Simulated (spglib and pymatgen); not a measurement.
```cif
data_Cr16Mg8S32
_chemical_formula_sum 'Mg8 Cr16 S32'
_space_group_name_H-M_alt 'Fd-3m :1'
_space_group_IT_number 227
_space_group_name_Hall 'F 4d 2 3 -1d'
_cell_length_a 10.17788
_cell_length_b 10.17788
_cell_length_c 10.17788
_cell_angle_alpha 90.000
_cell_angle_beta 90.000
_cell_angle_gamma 90.000
loop_
_atom_site_label
_atom_site_type_symbol
_atom_site_symmetry_multiplicity
_atom_site_Wyckoff_symbol
_atom_site_fract_x
_atom_site_fract_y
_atom_site_fract_z
_atom_site_occupancy
Mg1 Mg 8 b 0.50000 0.50000 0.50000 1
Cr1 Cr 16 c 0.12500 0.12500 0.12500 1
S1 S 32 e 0.36238 0.36238 0.36238 1
```

### Question
Decompose the zone-centre vibrations into irreducible representations and say which are IR or Raman active.

### Answer
Point group m-3m, 14 atoms in the primitive cell, 42 modes. Γ = A1g + Eg + T1g + 3T2g + 2A2u + 2Eu + 5T1u + 2T2u. Acoustic: T1u. IR active: 4T1u. Raman active: A1g + Eg + 3T2g. Silent: T1g + 2A2u + 2Eu + 2T2u. (Labels as in phonopy's character tables, standard setting.)

Coordinates from mp-1400392 of the Materials Project (computed, not measured). By spglib and pymatgen, symprec 0.01 Å.
